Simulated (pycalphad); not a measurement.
Computed with pycalphad from the COST 507 light-alloy database (1999), at 1 atm. The database dates from 1999; later assessments differ in places, in temperatures and in the compounds included. Kinetics are ignored, which matters at the lower temperatures.

Molar enthalpy of Al-0.7355Li (wt.%) in equilibrium (SER reference):

```csv
T (K),H (kJ/mol),phases
1100,33.41,liquid
1060,32.14,liquid
1020,30.88,liquid
980,29.61,liquid
940,28.34,liquid
900,16.35,fcc
860,15.05,fcc
820,13.79,fcc
780,12.56,fcc
740,11.35,fcc
700,10.17,fcc
660,9.01,fcc
620,7.87,fcc
580,6.74,fcc
540,5.63,fcc
500,4.54,fcc + ALLI
460,3.32,fcc + ALLI
420,2.14,fcc + ALLI
380,1.02,fcc + ALLI
```

Cooling from 940 K to 900 K, across the freezing range, releases 12.0 kJ/mol, or 454 J/g. The slope is 32 J/(mol K) in the liquid and 32 J/(mol K) just below the solidus, where it includes any heat of precipitation. Liquidus 934 K, solidus 934 K. Changes were sought between steps of 40 K, so a narrower field can be missed.

Database names, with the compositions (at.%) that they take in these runs: ALLI: Al 52 Li 47.
